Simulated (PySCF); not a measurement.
BH3Na, SMILES [BH3-][Na], charge -1.

Geometry: B3LYP-D3(BJ)/def2-TZVPD.

The numbers are results of PBE/def2-TZVPD run with PySCF, not measurements.

Symmetry labels are those of the subgroup Cs that the program uses (full group C3v).

### Question
List the valence orbital energies around the gap with their symmetry. (The exact figures need the calculation; the answer reports its results.)

### Answer

| orbital | symmetry | energy (eV) |
|---|---|---|
| HOMO−7 | A' | -51.68 |
| HOMO−6 | A' | -23.84 |
| HOMO−5 | A" | -23.84 |
| HOMO−4 | A' | -23.81 |
| HOMO−3 | A' | -7.26 |
| HOMO−2 | A" | -3.22 |
| HOMO−1 | A' | -3.22 |
| HOMO | A' | 0.87 |
| LUMO | A' | 1.73 |
| LUMO+1 | A' | 2.11 |
| LUMO+2 | A" | 2.11 |
| LUMO+3 | A' | 2.19 |
